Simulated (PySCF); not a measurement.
Gas-phase reaction: GaH(CH3)2 + 4 C ⇌ GaH + C6H6

Computed with PySCF and rigid-rotor harmonic-oscillator thermochemistry at 1 bar. † marks an energy on the PBE0/def2-TZVP geometry and frequencies; other levels use their own. MP2 freezes the core. Open shells (unrestricted): C (multiplicity 3, electronic degeneracy 9); the rest are closed-shell singlets. Spin-orbit splitting is ignored; it lowers the true energy and changes the entropy of C. Ga: all electrons, no relativistic terms. Methyl groups turn as free rotors in GaH(CH3)2. GaH(CH3)2, GaH: computed as isolated molecules; such fragments, hydroxides, amides, oligomers or adducts are transient or little studied in the gas. MP2 isn't extrapolated to the basis-set limit; its ΔH°(298 K) is -2625.8 kJ in def2-SVP and -2632.0 kJ in def2-TZVPP. The harmonic model lacks anharmonicity and excited electronic states, which grow with temperature; levels with a mode under 35 cm⁻¹ are left out.

```
level               ΔE electronic, kJ  ΔH°(298 K), kJ  ΔS°(298 K), J/K  ΔG°(600 K), kJ
------------------  -----------------  --------------  ---------------  --------------
HF/def2-TZVP†                   -1928           -1877             -484           -1580
MP2/def2-SVP†                   -2677           -2626             -484           -2330
MP2/def2-TZVPP†                 -2683           -2632             -484           -2336
PBE/def2-SVP                    -2881           -2831             -484           -2534
PBE0/def2-SVP†                  -2788           -2737             -484           -2441
r2SCAN/def2-TZVP†               -2676           -2625             -484           -2328
ωB97M-V/def2-TZVP†              -2667           -2615             -484           -2319
ωB97X-V/def2-TZVP†              -2642           -2591             -484           -2294
```
ΔH° is lowest at PBE/def2-SVP and highest at HF/def2-TZVP†. No reference value is set beside these.
